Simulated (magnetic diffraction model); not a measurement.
# Which magnetic order? VNiIO₂

Space group P1 (no. 1), a = 4.3910 Å, b = 4.6890 Å, c = 6.5750 Å, α = 71.82°, β = 70.97°, γ = 89.65°.

```csv
site,atom,x,y,z
1a,I,0.2255,0.2641,0.5925
1a,Ni,0.4290,0.4318,0.2031
1a,V,0.0420,0.0325,0.9632
1a,O,0.4947,0.9924,0.1014
1a,O,0.0033,0.5098,0.0494
```

This is a made-up structure (elements placed in a structure type, unrelaxed), so the numbers test the method and describe no known phase.

Only Ni and V are taken to order (form factors of Ni2+ and V3+); orders and moment sizes are assumed, and not adapted to the symmetry. Radiation: neutrons of λ = 2.52 Å, 2° to 45°; isotropic B of 0.5 Å² (I), 0.59 Å² (Ni), 0.61 Å² (V) and 0.71 Å² (O). Simulated constant-wavelength pattern: nuclear and magnetic terms add, the magnetic one as |2.695 fm × Σ f S⊥ exp(2πi Q·r) exp(−B s²)|², summed over all Q at one angle with the factor 1/(sin²θ cos θ). For a modulated order the moment at position r is S exp(−2πi k·r) + c.c., with S = m/2 for a sine wave of amplitude m and S = m(u + iv)/2 for moments turning in a plane, u and v being orthogonal unit vectors in it; the phase factor of the sum at Q = H + k is then exp(2πi H·r). Free-ion form factors, Sears's scattering lengths of 1992, no absorption; a label names one of the reflections at its angle. The strongest nuclear line in the range is 100, and lines under 0.2 are left out.

Above the ordering temperature:

```csv
2θ (°),index,I
24.78,(0 0 1),100.0
33.05,(0 1 0),47.6
34.29,(0 1 1),33.0
35.55,(1 0 0),40.0
35.81,(1 0 1),47.4
```

Below it (cell unchanged):

```csv
2θ (°),I
7.33,1.1
17.33,9.8
24.78,100.0
31.37,4.5
31.90,4.0
32.34,2.5
33.05,47.6
33.69,7.3
33.80,6.3
34.29,33.0
35.55,40.0
35.81,47.4
36.28,3.3
38.10,2.7
38.85,5.2
39.24,3.4
42.56,0.6
42.84,2.6
44.95,0.3
```

**Question.** Find the propagation vector, then choose among these models:
A. moments turning in the plane of [001] and [010], 1.57 μB on Ni and 1.91 μB on V; signs + at (0.4290, 0.4318, 0.2031), − at (0.0420, 0.0325, 0.9632)
B. moments turning in the plane of [100] and [010], 1.57 μB on Ni and 1.91 μB on V; signs + at (0.4290, 0.4318, 0.2031), − at (0.0420, 0.0325, 0.9632)
C. a sine wave with moments along [010] (amplitudes given), 1.57 μB on Ni and 1.91 μB on V; signs + at (0.4290, 0.4318, 0.2031), − at (0.0420, 0.0325, 0.9632)
D. a sine wave with moments along [001] (amplitudes given), 1.57 μB on Ni and 1.91 μB on V; signs + at (0.4290, 0.4318, 0.2031), − at (0.0420, 0.0325, 0.9632)

The new lines index as (0 0 0.298) at 7.33°, (0 0 0.702) at 17.33°, (0 1 0.298) at 31.37° and (0 1 0.702) at 31.90°, that is as H ± k with k = (0 0 0.298). Satellites come in pairs about each point of the reciprocal lattice.

Magnetic intensity, observed (below minus above) and for each model:

| 2θ (°) | index | observed | A | B | C | D |
| --- | --- | --- | --- | --- | --- | --- |
| 17.33 | (0 0 0.702) | 9.8 | 9.8 | 17.6 | 8.8 | 1.8 |
| 31.37 | (0 1 0.298) | 4.5 | 4.5 | 4.6 | <0.2 | 4.3 |
| 31.90 | (0 1 0.702) | 4.0 | 4.0 | 4.1 | <0.2 | 3.0 |
| 32.34 | (0 0 1.298) | 2.5 | 2.5 | 4.4 | 2.2 | 0.4 |
| 33.69 | (1 0 0.298) | 7.3 | 7.3 | 3.8 | 3.7 | 3.6 |
| 33.80 | (1 0 0.702) | 6.3 | 6.3 | 3.7 | 3.6 | 2.8 |
| 36.28 | (0 1 -0.298) | 3.3 | 3.3 | 4.0 | 0.8 | 3.1 |
| 42.84 | (0 0 1.702) | 2.6 | 2.6 | 4.6 | 2.3 | 0.5 |

Model A matches.

The structure used: k = (0 0 0.298), moments turning in the plane of [001] and [010], 1.57 μB on Ni and 1.91 μB on V; signs + at (0.4290, 0.4318, 0.2031), − at (0.0420, 0.0325, 0.9632).

[Logs are printed without paths, hosts, clocks, repeated set-up lines and the standing remarks that a program may print on its own settings, such as how far it seeks lower states.]
